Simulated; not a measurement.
C2H8GeMg, SMILES [GeH3][Mg][CH2]C. Atoms are numbered in the order given.

```xyz
12

Mg     0.2496    -0.2265    -0.2217
C      1.4347    -1.5513    -1.3637
C      1.3325    -1.4066    -2.8923
H      1.1721    -2.5855    -1.0689
H      2.4882    -1.4269    -1.0473
H      1.6319    -0.4010    -3.2360
H      0.3036    -1.5704    -3.2579
H      1.9749    -2.1261    -3.4335
Ge    -1.2102     1.4050     1.1759
H     -1.2550     1.0740     2.6944
H     -0.7425     2.8865     1.1143
H     -2.7030     1.4496     0.7435
```
Charge 0, spin multiplicity 1.

Geometry optimised at B3LYP-D3(BJ)/def2-SVP. The structure was generated by enumeration; whether it is a known compound was not checked. Other conformers were not sampled.

Two levels are set side by side: PBE-D3(BJ)/def2-SVP and B3LYP-D3(BJ)/def2-SVP. Each level has its own optimised geometry; the coordinates shown are those of the second. Differences are taken from unrounded values.

```csv
quantity,B3LYP-D3(BJ),PBE-D3(BJ),PBE-D3(BJ) minus B3LYP-D3(BJ)
mean bond length (Å),1.495,1.502,0.007
bond Mg1–C2 (Å),2.113,2.123,0.010
bond Mg1–Ge9 (Å),2.597,2.604,0.006
bond C2–C3 (Å),1.539,1.539,0.000
bond C2–H4 (Å),1.107,1.114,0.007
bond C2–H5 (Å),1.107,1.114,0.007
bond C3–H6 (Å),1.104,1.111,0.007
bond C3–H7 (Å),1.104,1.111,0.007
bond C3–H8 (Å),1.106,1.114,0.008
bond Ge9–H10 (Å),1.555,1.563,0.008
bond Ge9–H11 (Å),1.555,1.563,0.008
bond Ge9–H12 (Å),1.555,1.563,0.008
```

Exact exchange shortens and stiffens bonds; PBE has none. Differences between two approximate levels are no errors against the true value.
